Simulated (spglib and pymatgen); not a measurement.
```cif
data_Ga12O28Pr4Sr4
_chemical_formula_sum 'Sr4 Pr4 Ga12 O28'
_space_group_name_H-M_alt 'Cmm2'
_space_group_IT_number 35
_space_group_name_Hall 'C 2 -2'
_cell_length_a 11.42054
_cell_length_b 11.47483
_cell_length_c 5.36794
_cell_angle_alpha 90.000
_cell_angle_beta 90.000
_cell_angle_gamma 90.000
loop_
_space_group_symop_operation_xyz
  'x, y, z'
  '-x, -y, z'
  '-x, y, z'
  'x, -y, z'
  'x+1/2, y+1/2, z'
  '-x+1/2, -y+1/2, z'
  '-x+1/2, y+1/2, z'
  'x+1/2, -y+1/2, z'
loop_
_atom_site_label
_atom_site_type_symbol
_atom_site_symmetry_multiplicity
_atom_site_Wyckoff_symbol
_atom_site_fract_x
_atom_site_fract_y
_atom_site_fract_z
_atom_site_occupancy
Sr1 Sr 4 e 0.00000 0.16160 0.50980 1
Pr1 Pr 4 d 0.33720 0.00000 0.48910 1
Ga1 Ga 4 e 0.00000 0.35720 0.96540 1
Ga2 Ga 4 d 0.14450 0.00000 0.03420 1
Ga3 Ga 4 c 0.25000 0.25000 0.00150 1
O1 O 2 a 0.00000 0.00000 0.18630 1
O2 O 2 b 0.00000 0.50000 0.79450 1
O3 O 8 f 0.12700 0.29190 0.79500 1
O4 O 8 f 0.21730 0.12360 0.20900 1
O5 O 4 e 0.00000 0.36970 0.30420 1
O6 O 4 d 0.14940 0.00000 0.69740 1
```

Q: Do the factor-group analysis of the Γ-point phonons.

A: Point group mm2, 24 atoms in the primitive cell, 72 modes. Γ = 21A1 + 13A2 + 19B1 + 19B2. Acoustic: A1 + B1 + B2. IR active: 20A1 + 18B1 + 18B2. Raman active: 20A1 + 13A2 + 18B1 + 18B2. Silent: none. (Labels as in phonopy's character tables, standard setting.)

Q: State what symmetry allows for the dielectric, piezoelectric and elastic tensors.

A: 
```
Property                                                                                Value
------------------------  -------------------------------------------------------------------
Point group                                                                               mm2
Centre of inversion                                                                        no
Chiral (Sohncke) group                                                                     no
Spontaneous polarisation                                                allowed, components z
Dielectric tensor                                       3 independent; non-zero ε11, ε22, ε33
Piezoelectric tensor                          5 independent; non-zero d15, d24, d31, d32, d33
Elastic tensor            9 independent; non-zero C11, C12, C13, C22, C23, C33, C44, C55, C66
```

(Cartesian frame: a along x, b in the xy plane; Voigt indices.)

The structure is the DFT-relaxed one (GGA, GGA+U or r2SCAN) of Materials Project entry mp-1218050. Analysis: spglib and pymatgen, 0.01 Å.
